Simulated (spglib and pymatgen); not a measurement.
**AlHO2 in Pnma**

Space group Pnma (No. 62); a = 9.3871 Å, b = 2.8380 Å, c = 4.3860 Å, α = β = γ = 90.00°

```
atom  site  symmetry       x       y       z
----  ----  --------  ------  ------  ------
Al      4c       .m.  0.3566  0.2500  0.4506
H       4c       .m.  0.0909  0.2500  0.4106
O       4c       .m.  0.1977  0.2500  0.7050
O       4c       .m.  0.0547  0.2500  0.1958
```

**Question.** List all atoms of the conventional cell.

**Answer.** 16 atoms, in fractional coordinates:

| atom | x | y | z |
|---|---|---|---|
| Al | 0.1434 | 0.7500 | 0.9506 |
| Al | 0.3566 | 0.2500 | 0.4506 |
| Al | 0.6434 | 0.7500 | 0.5494 |
| Al | 0.8566 | 0.2500 | 0.0494 |
| H | 0.0909 | 0.2500 | 0.4106 |
| H | 0.4091 | 0.7500 | 0.9106 |
| H | 0.5909 | 0.2500 | 0.0894 |
| H | 0.9091 | 0.7500 | 0.5894 |
| O | 0.1977 | 0.2500 | 0.7050 |
| O | 0.3023 | 0.7500 | 0.2050 |
| O | 0.6977 | 0.2500 | 0.7950 |
| O | 0.8023 | 0.7500 | 0.2950 |
| O | 0.0547 | 0.2500 | 0.1958 |
| O | 0.4453 | 0.7500 | 0.6958 |
| O | 0.5547 | 0.2500 | 0.3042 |
| O | 0.9453 | 0.7500 | 0.8042 |

Structure: Materials Project mp-625152, relaxed with DFT. Analysis: spglib and pymatgen, 0.01 Å.
